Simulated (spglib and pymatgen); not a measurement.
## V₅P₃N structure problem

An unreduced description of a crystal follows.

```yaml
crystal:
  lattice:
    - [0.90393, 2.48438, 4.39340]
    - [-5.03712, 5.82462, 3.72691]
    - [1.11620, -3.49247, 7.72951]
  atoms:
    - { symbol: N, position: [0.25463, 0.55152, 0.83239] }
    - { symbol: N, position: [0.75463, 0.55152, 0.83239] }
    - { symbol: P, position: [0.59999, 0.95616, 0.83239] }
    - { symbol: P, position: [0.59999, 0.55152, 0.23703] }
    - { symbol: P, position: [0.90927, 0.14688, 0.83239] }
    - { symbol: P, position: [0.81391, 0.14688, 0.42775] }
    - { symbol: P, position: [0.69535, 0.95616, 0.23703] }
    - { symbol: P, position: [0.90927, 0.55152, 0.42775] }
    - { symbol: V, position: [0.54199, 0.78284, 0.06371] }
    - { symbol: V, position: [0.25463, 0.21819, 0.16572] }
    - { symbol: V, position: [0.96727, 0.32020, 0.60107] }
    - { symbol: V, position: [0.75463, 0.21819, 0.16572] }
    - { symbol: V, position: [0.27331, 0.78284, 0.83239] }
    - { symbol: V, position: [0.23595, 0.55152, 0.60107] }
    - { symbol: V, position: [0.75463, 0.88486, 0.49906] }
    - { symbol: V, position: [0.23595, 0.32020, 0.83239] }
    - { symbol: V, position: [0.25463, 0.88486, 0.49906] }
    - { symbol: V, position: [0.27331, 0.55152, 0.06371] }
```

Task: Find the space group, the conventional cell and the occupied Wyckoff positions.

Result: Hexagonal, point group 6/mmm, Pearson symbol hP18; the primitive cell holds 18 atoms. Sites, in one of the equivalent choices of origin:

Space group P6₃/mcm (No. 193); a = b = 6.848 Å, c = 5.127 Å, α = β = 90.00°, γ = 120.00°

| atom | site | symmetry | x | y | z |
|---|---|---|---|---|---|
| V | 6g | m2m | 0.2313 | 0.2313 | 0.7500 |
| V | 4d | 3.2 | 0.3333 | 0.6667 | 0.0000 |
| P | 6g | m2m | 0.4046 | 0.4046 | 0.2500 |
| N | 2b | -3.m | 0.0000 | 0.0000 | 0.0000 |

Coordinates from mp-8045 of the Materials Project (computed, not measured). Worked out with spglib and pymatgen to 0.01 Å.
